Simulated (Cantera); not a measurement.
Predominance diagram of Li at 1377 °C against the partial pressures of O₂ and F₂ (log10, bar). Source: NASA polynomial tables (part measured, part estimated), evaluated in Cantera. Candidates: Li(l), LiF(l), Li₂O(s). Only these pure phases compete in this equilibrium. Not in the tables: the peroxide.

```
log p(F₂) \ log p(O₂)
        columns: -11, -10.2, -9.4, -8.6, -7.8, -7, -6.2, -5.4, -4.6, -3.8, -3, -2.2, -1.4, -0.6, 0.2, 1
      0  A A A A A A A A A A A A A A A A
   -2.1  A A A A A A A A A A A A A A A A
   -4.2  A A A A A A A A A A A A A A A A
   -6.2  A A A A A A A A A A A A A A A A
   -8.3  A A A A A A A A A A A A A A A A
  -10.4  A A A A A A A A A A A A A A A A
  -12.5  A A A A A A A A A A A A A A A A
  -14.6  A A A A A A A A A A A A A A A A
  -16.7  A A A A A A A A A A A A A A A A
  -18.8  A A A A A A A A A A A A B B B B
  -20.8  A A A A A A A B B B B B B B B B
  -22.9  A A B B B B B B B B B B B B B B
    -25  B B B B B B B B B B B B B B B B
```

A: LiF(l); B: Li₂O(s).
